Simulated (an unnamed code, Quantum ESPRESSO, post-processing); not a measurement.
# Ta2NOF MXene, 1 layer: response to a perpendicular field, part 2 of 2

Aim: how Ta2NOF MXene, 1 layer screens a field along its normal, and what the field does to its bands.

Quantum ESPRESSO 7.5; plane-wave DFT, PBEsol, GBRV ultrasoft pseudopotentials; geometry and cross-check by the unnamed code with PAW datasets.

So far. Step 13 (Band structure: field 0.3 V/Å): Upper empty bands that drop with the field can be states of the vacuum, held by the sawtooth; they depend on the cell's width. Step 14 (Density by pp.x): The density integrates to 44.000 electrons, as the 44 of the input ask.

### 16. Charge moved by a field of 0.2 V/Å

Read from the output:

```
largest charge moved across a plane : 0.001146 e/Å²
dipole step                         : -1.079 eV
```

The planar mean oscillates, so the rows of the table below give means over windows of 1 Å about each position, cut where the curve ends. Its maxima inside the range that stand out by 2 % of the span (Å: e/Å³): 7.8: 6.5e-4, 8.5: 5.0e-4, 9.7: 2.5e-4, 11.7: -2.8e-5, 12.3: -3.5e-6, 13.3: -3.5e-4. Its minima: 8.3: 2.7e-4, 8.9: 1.3e-4, 11.3: -1.3e-4, 12.0: -1.1e-4, 12.9: -4.5e-4, 13.7: -7.3e-4.

Table of planar mean by z; means over each step:

| z (Å) | planar mean (e/Å³) |
| --- | --- |
| 3 | 5.1e-8 |
| 4 | 3.0e-7 |
| 5 | 2.2e-6 |
| 6 | 2.2e-5 |
| 7 | 2.2e-4 |
| 8 | 4.8e-4 |
| 9 | 2.3e-4 |
| 10 | 1.7e-4 |
| 11 | -5.9e-5 |
| 12 | -5.8e-5 |
| 13 | -3.6e-4 |
| 14 | -5.5e-4 |
| 15 | -9.8e-5 |
| 16 | -8.1e-6 |
| 17 | -5.7e-7 |
| 18 | -4.0e-8 |

The running integral, electrons below z by z:

| z (Å) | running integral, electrons below z (e/Å²) |
| --- | --- |
| 3.5 | 6.8e-8 |
| 4.0 | 1.6e-7 |
| 4.5 | 4.0e-7 |
| 5.0 | 1.0e-6 |
| 5.5 | 2.9e-6 |
| 6.0 | 8.8e-6 |
| 6.5 | 2.8e-5 |
| 7.0 | 9.2e-5 |
| 7.5 | 2.8e-4 |
| 8.0 | 5.7e-4 |
| 8.5 | 7.6e-4 |
| 9.0 | 8.8e-4 |
| 9.5 | 9.8e-4 |
| 10.0 | 0.00108 |
| 10.5 | 0.00114 |
| 11.0 | 0.00112 |
| 11.5 | 0.00107 |
| 12.0 | 0.00104 |
| 12.5 | 0.00101 |
| 13.0 | 8.4e-4 |
| 13.5 | 6.2e-4 |
| 14.0 | 2.8e-4 |
| 14.5 | 9.2e-5 |
| 15.0 | 2.7e-5 |
| 15.5 | 7.4e-6 |
| 16.0 | 2.0e-6 |
| 16.5 | 5.2e-7 |
| 17.0 | 1.4e-7 |
| 17.5 | 3.7e-8 |

### 17. Polarisability from the dipole between 0 and 0.1 V/A

Read from the output:

```
change of slope in the vacuum : 0.10000 eV/Å
polarisability a cell         : 3.729 Å³
sheet polarisability 4πα/A    : 5.401 Å
```

Table of change of the potential energy, second field less first by z:

| z (Å) | change of the potential energy, second field less first (eV) |
| --- | --- |
| 0 | -0.409 |
| 1 | -0.718 |
| 2 | -0.618 |
| 3 | -0.518 |
| 4 | -0.418 |
| 5 | -0.318 |
| 6 | -0.218 |
| 7 | -0.121 |
| 8 | -0.0453 |
| 9 | -0.0110 |
| 10 | 0.00135 |
| 11 | -3.4e-4 |
| 12 | 0.00175 |
| 13 | 0.0119 |
| 14 | 0.0552 |
| 15 | 0.143 |
| 16 | 0.242 |
| 17 | 0.342 |
| 18 | 0.442 |
| 19 | 0.542 |
| 20 | 0.642 |
| 21 | 0.742 |

### 18. Dipole against field

Dipole along the normal, dipole moment against applied field:

| applied field (V/Å) | dipole along the normal, dipole moment (e·Å) |
| --- | --- |
| 0.000 | -0.0494 |
| 0.100 | -0.0235 |
| 0.200 | 0.00235 |
| 0.300 | 0.0283 |

### 19. The same in the unnamed code: field 0.1 V/Å

As a check, the same structure is run in the unnamed code.

Level of this step: plane-wave DFT, PBE, unnamed-code PAW (unnamed code).

input.yaml

```yaml
crystal:
  lattice:
    - [3.1652328026, 0.0, 0.0]
    - [-1.5826164013, 2.741172016, 0.0]
    - [0.0, 0.0, 21.7509642334]
  atoms:
    - { symbol: F, position: [0.3333333333, 0.6666666667, 0.3845751231] }
    - { symbol: Ta, position: [0.6666666667, 0.3333333333, 0.4500216086] }
    - { symbol: "N", position: [0.0, 0.0, 0.4979297762] }
    - { symbol: Ta, position: [0.3333333333, 0.6666666667, 0.5537294555] }
    - { symbol: O, position: [0.6666666667, 0.3333333333, 0.6019704522] }
kpoints:
  mp_grid: { grid: [12, 12, 1] }
hamiltonian:
  xc: pbe
scf:
  occupations: { method: fermi_dirac, width: 0.054 }
  convergence: { dr2_threshold: 1.0e-09 }
efield:
  axis: 3
  dipole_correction: true
  ramp_position: 0.97
  ramp_width: 0.04
  amplitude: 0.1
output:
  write_potential: true
  write_density: true
  volumetric_format: npy
```

Run with:

```bash
$ dft run input.yaml --threads 4 --pin off --max-ram 8192MiB --backend cpu --events-out ev --progress --plain --runs-dir out
```

It took 4.2 s on 4 threads of Arm Neoverse V2, shared host; peak memory 0.48 GiB; 16 s of CPU time.

Read from the output:

- free energy: -21627.4632 eV
- energy at zero smearing: -21627.4574 eV
- smearing term TS: 0.01148 eV
- Fermi energy: 1.902 eV
- dipole along the normal: -0.02435 e·Å

At 0.1 V/Å the unnamed code's dipole is -0.0244 e Å against -0.0235 from pw.x, under another functional.

### 20. Cross-check with the unnamed code: field -0.1 V/Å

input.yaml is the input of step 19 with these lines changed:

```diff
@@ -23,3 +23,3 @@
   ramp_width: 0.04
-  amplitude: 0.1
+  amplitude: -0.1
 output:
```

Run time: 4.3 s. Hardware: 4 threads; peak memory 0.47 GiB; 16 s of CPU time.

This step gave:

- free energy: -21627.4732 eV
- energy at zero smearing: -21627.4675 eV
- smearing term TS: 0.01140 eV
- Fermi energy: 1.872 eV
- dipole along the normal: -0.07614 e·Å

### 21. Dipole against field, the unnamed code

Dipole along the normal, dipole moment against applied field:

| applied field (V/Å) | dipole along the normal, dipole moment (e·Å) |
| --- | --- |
| -0.1000 | -0.0761 |
| 0.0000 | -0.0503 |
| 0.1000 | -0.0244 |

### 22. Self-consistent run, with nosym = True

A sensitivity test on the input.

Level of this step: plane-wave DFT, PBEsol, GBRV ultrasoft pseudopotentials (Quantum ESPRESSO 7.5).

f1.w0.in

```
&control
  prefix = 'f1.w0'
  outdir = './out'
  pseudo_dir = './pseudo'
  calculation = 'scf'
  tprnfor = .true.
  tefield = .true.
  dipfield = .true.
/
&system
  ibrav = 0
  nat = 5
  ntyp = 4
  ecutwfc = 40
  ecutrho = 200
  occupations = 'smearing'
  smearing = 'fd'
  degauss = 0.004
  edir = 3
  emaxpos = 0.97
  eopreg = 0.04
  eamp = 0.00194469
  nosym = .true.
/
&electrons
  conv_thr = 1e-09
  mixing_beta = 0.4
  electron_maxstep = 120
  mixing_mode = 'plain'
/
ATOMIC_SPECIES
  F   18.9984  f_pbesol_v1.4.uspp.F.UPF
  Ta  180.9479  ta_pbesol_v1.uspp.F.UPF
  N   14.0070  n_pbesol_v1.2.uspp.F.UPF
  O   15.9990  o_pbesol_v1.2.uspp.F.UPF
CELL_PARAMETERS angstrom
  3.16523280261189 -0.00000000000000 0.00000000000000
  -1.58261640130595 2.74117201595371 -0.00000000000000
  0.00000000000000 0.00000000000000 21.75096423340000
ATOMIC_POSITIONS crystal
  F   0.333333333333 0.666666666667 0.384575123116
  Ta  0.666666666667 0.333333333333 0.450021608640
  N   0.000000000000 0.000000000000 0.497929776220
  Ta  0.333333333333 0.666666666667 0.553729455548
  O   0.666666666667 0.333333333333 0.601970452176
K_POINTS automatic
  12 12 1 0 0 0
```

Run with:

```bash
$ OMP_NUM_THREADS=1 mpirun -n 4 pw.x -nk 4 -in f1.w0.in > f1.w0.out
```

Beside the run it was changed from:

| quantity | this run | unchanged run | difference |
| --- | --- | --- | --- |
| dipole along the normal (e·Å) | -0.02351 | -0.02348 | -2.1e-5 |
| free energy (eV) | -5233.916 | -5233.916 | 0 |
| SCF iterations | 15 | 10 |  |

The free energy moves by +0 meV an atom.

This run starts from superposed atoms, the unchanged one from a saved density, so their iteration counts don't compare.

The physical values in this table move by up to 0.089 %.

### 23. By hand

α = Δp/E = (-0.02348 − (-0.04938)) e Å / 0.1 V/Å = 0.2590 e Å²/V; times e/(4πε₀) = 14.40 V Å this is 3.729 Å³. With A = 8.676 Å², 4πα/A = 5.401 Å.

### 24. Summary of results

| Property | Result |
| --- | --- |
| polarisability along the normal, a cell | 3.73 Å³ |
| sheet polarisability 4πα/A | 5.40 Å |
| dipole without a field | -0.0494 e·Å |
| gap along the path at 0 V/Å | none, the bands overlap |
| gap along the path at 0.2 V/Å | none, the bands overlap |
| gap along the path at 0.3 V/Å | none, the bands overlap |

The sheet answers a field with a polarisability of 3.73 Å³ a cell, or 4πα/A = 5.40 Å (PBEsol, GBRV ultrasoft). In pw.x the dipole follows the field linearly over the range tried. A perfect conductor 5.40 Å thick would screen alike; the outer atoms lie 4.73 Å apart. At 0.1 V/Å the sheet takes 0.540 eV off the potential drop. Quantum ESPRESSO and the unnamed code give 3.729 and 3.729 Å³ for the polarisability (pw.x from 0 and 0.1 V/Å, the unnamed code from ±0.1 V/Å, under PBE), which agree. The ions stay at their zero-field places, so this is the electrons' response alone. Without a field the sheet has no gap. Spin-orbit coupling is left out; depending on the atoms that carry the levels of interest, it can split and shift them by tenths of an eV to an eV or more.

[Logs are printed without paths, hosts, clocks, repeated set-up lines and the standing remarks that a program may print on its own settings, such as how far it seeks lower states.]

[Hosts, paths, dates, database ids (printed as entryN), source tags and the programs' standing remarks are cut or masked in the printed files.]

[Maps of the electrostatic potential energy from the unnamed code leave out the sawtooth potential of an applied field or a dipole correction, so their vacuum need not be flat; planar profiles and work functions include it.]
